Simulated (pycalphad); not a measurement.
All values are pycalphad results on the COST 507 light-alloy database (1999) (1 atm), not direct measurements. The database dates from 1999; later assessments differ in places, in temperatures and in the compounds included. Phase fractions are per mole of atoms.

### Question
Give the equilibrium state of Al-2.71Ta (at.%) at 1025 K.

### Answer
liquid, fraction 0.892, with 0.02 Ta at.%; AL3M_D022, fraction 0.108, with 25.0 Ta at.%.

### Question
Give the equilibrium state of Al-2.71Ta (at.%) at 800 K.

### Answer
```
T = 800.00 K, P = 101325 Pa, N = 1 mol of atoms
G = -33495 J/mol, H = 10280 J/mol, S = 54.72 J/(mol K)  (SER reference)
chemical potentials (J/mol): Al -30175, Ta -152676
phase             fraction      x(Al)      x(Ta)
FCC_A1              0.8928     0.9997   0.000323
AL3M_D022           0.1072     0.7500     0.2500
```

Database names, with the compositions (at.%) that they take in these runs: AL3M_D022: Al 75 Ta 25. FCC_A1 is fcc.
